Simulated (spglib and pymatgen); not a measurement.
PrAsO₄: tetragonal, a = 7.3392 Å, b = 7.3392 Å, c = 6.5103 Å, α = 90.00°, β = 90.00°, γ = 90.00°.

### Question
Compute d for (3 1 -2) and (-1 0 1) and their interplanar angle.

### Answer
d(3 1 -2) = 1.890 Å, d(-1 0 1) = 4.870 Å, angle between normals 161.2°; both lie in the zone [1 -1 1].

### Question
Give the spacings of the planes (-2 0 3) and (1 1 -2) and the angle between them.

### Answer
d(-2 0 3) = 1.868 Å, d(1 1 -2) = 2.758 Å, angle between normals 157.0°; both lie in the zone [-3 -1 -2].

### Question
Compute d for (2 -1 2) and (0 -2 3) and their interplanar angle.

### Answer
d(2 -1 2) = 2.311 Å, d(0 -2 3) = 1.868 Å, angle between normals 39.5°; both lie in the zone [1 -6 -4].

Coordinates from mp-768863 of the Materials Project (computed, not measured). Analysis: spglib and pymatgen, 0.01 Å.
